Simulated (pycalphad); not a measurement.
CALPHAD calculation (pycalphad, COST 507 light-alloy database (1999)), 1 atm. The database dates from 1999; later assessments differ in places, in temperatures and in the compounds included. Amounts are mole fractions of atoms. Diffusion is slow at the low end, where real alloys seldom reach equilibrium.

### Question
Give the equilibrium state of Cu-79.2Zn (at.%) at 475 K.

### Answer
hcp, fraction 0.964, with 79.7 Zn at.%; CUZN_GAMMA, fraction 0.036, with 66.2 Zn at.%.

### Question
Give the equilibrium state of Cu-79.2Zn (at.%) at 875 K.

### Answer
bcc, fraction 0.818, with 77.2 Zn at.%; liquid, fraction 0.182, with 88.1 Zn at.%.

Database names, with the compositions (at.%) that they take in these runs: CUZN_GAMMA: Zn 64-68 Cu 32-36. In Cu-Zn the hcp model also describes the ε phase near CuZn₄.
